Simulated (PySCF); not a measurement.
Gas-phase reaction: 3 CH2CHF = C2H5F + 2 HF + C4H2

Method: PySCF energies (xtb for GFN2) plus ideal-gas RRHO corrections (1 bar). † marks an energy on the PBE0/def2-TZVP geometry and frequencies; other levels use their own. MP2 freezes the core. All species are closed-shell singlets. MP2 isn't extrapolated to the basis-set limit; its ΔH°(298 K) is 67.3 kJ in def2-SVP and 32.8 kJ in def2-TZVPP. The harmonic model lacks anharmonicity and excited electronic states, which grow with temperature; levels with a mode under 35 cm⁻¹ are left out. Internal rotation in C2H5F is treated as a harmonic vibration of one conformer, which makes the entropy rough.

ΔH° and ΔS° at 298 K: GFN2-xTB 172 kJ, 108 J/K; MP2/def2-TZVPP† 33 kJ, 101 J/K; PBE/def2-TZVP† 119 kJ, 101 J/K; PBE0/def2-QZVP† 108 kJ, 101 J/K.

Task: With the heat capacities included, give log10 K (1 bar) at 500, 1000, 1600, 2000, 2500 K from GFN2-xTB, MP2/def2-TZVPP†, PBE/def2-TZVP†, PBE0/def2-QZVP†.

Result: 
```tsv
T (K)	GFN2-xTB	MP2/def2-TZVPP†	PBE/def2-TZVP†	PBE0/def2-QZVP†
500	-12.2	2.0	-7.0	-5.8
1000	-2.7	4.2	-0.3	0.3
1600	0.8	5.0	2.2	2.6
2000	2.0	5.3	3.0	3.3
2500	2.9	5.5	3.7	3.9
```
